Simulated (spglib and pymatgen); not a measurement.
```cif
data_Cr16Cu8Se32
_chemical_formula_sum 'Cr16 Cu8 Se32'
_space_group_name_H-M_alt 'Fd-3m :1'
_space_group_IT_number 227
_space_group_name_Hall 'F 4d 2 3 -1d'
_cell_length_a 10.36966
_cell_length_b 10.36966
_cell_length_c 10.36966
_cell_angle_alpha 90.000
_cell_angle_beta 90.000
_cell_angle_gamma 90.000
loop_
_atom_site_label
_atom_site_type_symbol
_atom_site_symmetry_multiplicity
_atom_site_Wyckoff_symbol
_atom_site_fract_x
_atom_site_fract_y
_atom_site_fract_z
_atom_site_occupancy
Cr1 Cr 16 c 0.12500 0.12500 0.12500 1
Cu1 Cu 8 b 0.50000 0.50000 0.50000 1
Se1 Se 32 e 0.36798 0.36798 0.36798 1
```

Which lines does a powder of this crystal give with Cu Kα1 radiation (λ = 1.54056 Å)?

Simulated powder pattern, Cu Kα1, λ = 1.54056 Å (kinematic, ideal powder, no thermal factors, no anomalous dispersion; the 30 strongest lines at most, above 1 %, up to 2θ = 90°):

| 2θ (°) | d (Å) | I/Imax (%) | hkl |
|---|---|---|---|
| 14.78 | 5.987 | 5.3 | (111) |
| 24.26 | 3.666 | 16 | (220) |
| 28.53 | 3.127 | 38 | (311) |
| 29.82 | 2.993 | 52 | (222) |
| 34.57 | 2.592 | 76 | (400) |
| 37.78 | 2.379 | 1.7 | (331) |
| 42.68 | 2.117 | 6.0 | (422) |
| 45.41 | 1.996 | 26 | (511)+(333) |
| 49.69 | 1.833 | 100 | (440) |
| 56.04 | 1.640 | 2.2 | (620) |
| 58.30 | 1.581 | 4.6 | (533) |
| 59.04 | 1.563 | 21 | (622) |
| 61.95 | 1.497 | 17 | (444) |
| 64.08 | 1.452 | 2.8 | (551)+(711) |
| 67.54 | 1.386 | 3.7 | (642) |
| 69.58 | 1.350 | 7.0 | (553)+(731) |
| 72.92 | 1.296 | 15 | (800) |
| 74.89 | 1.267 | 1.9 | (733) |
| 78.15 | 1.222 | 1.8 | (822)+(660) |
| 80.08 | 1.197 | 5.7 | (751)+(555) |
| 80.72 | 1.189 | 8.4 | (662) |
| 83.27 | 1.159 | 20 | (840) |
| 85.18 | 1.138 | 1.4 | (911)+(753) |

Coordinates from mp-3880 of the Materials Project (computed, not measured). By spglib and pymatgen, symprec 0.01 Å.
